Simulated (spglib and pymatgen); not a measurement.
Film: YNi, Pnma (No. 62), a = 7.1687 Å, b = 4.1037 Å, c = 5.4506 Å, α = β = γ = 90.00°.

Substrate: Cu, Fm-3m (No. 225), a = b = c = 3.5774 Å, α = β = γ = 90.00°; face (111).

How well do low-index faces of YNi match Cu (111)? Give a small common cell within about 3 % in length and 1 % in angle.

This is not unique; one that fits is lattice matching after Zur and McGill, cells up to 250 Å², about 3 % in length and 1 % in angle, strain as put on the film; geometry alone, chemistry at the interface ignored.

```json
[
 {"film face": "(100)", "film meshes": "6", "substrate meshes": "24", "area (Å²)": "133.0", "side 1 (Å)": "11.03", "side 2 (Å)": "13.14", "angle (°)": "66.6", "strain 1 (%)": "+1.1", "strain 2 (%)": "-2.4"},
 {"film face": "(010)", "film meshes": "4", "substrate meshes": "28", "area (Å²)": "155.2", "side 1 (Å)": "9.12", "side 2 (Å)": "17.53", "angle (°)": "76.1", "strain 1 (%)": "+1.3", "strain 2 (%)": "-1.8"},
 {"film face": "(001)", "film meshes": "6", "substrate meshes": "31", "area (Å²)": "171.8", "side 1 (Å)": "14.08", "side 2 (Å)": "14.08", "angle (°)": "60.0", "strain 1 (%)": "-1.1", "strain 2 (%)": "-1.1"},
 {"film face": "(110)", "film meshes": "5", "substrate meshes": "40", "area (Å²)": "221.7", "side 1 (Å)": "13.39", "side 2 (Å)": "17.53", "angle (°)": "70.9", "strain 1 (%)": "-2.1", "strain 2 (%)": "+0.7"}
]
```

Cu: Structure: Materials Project mp-30, relaxed with DFT.

The structure is the DFT-relaxed one (GGA, GGA+U or r2SCAN) of Materials Project entry mp-1364. Analysis: spglib and pymatgen, 0.01 Å.
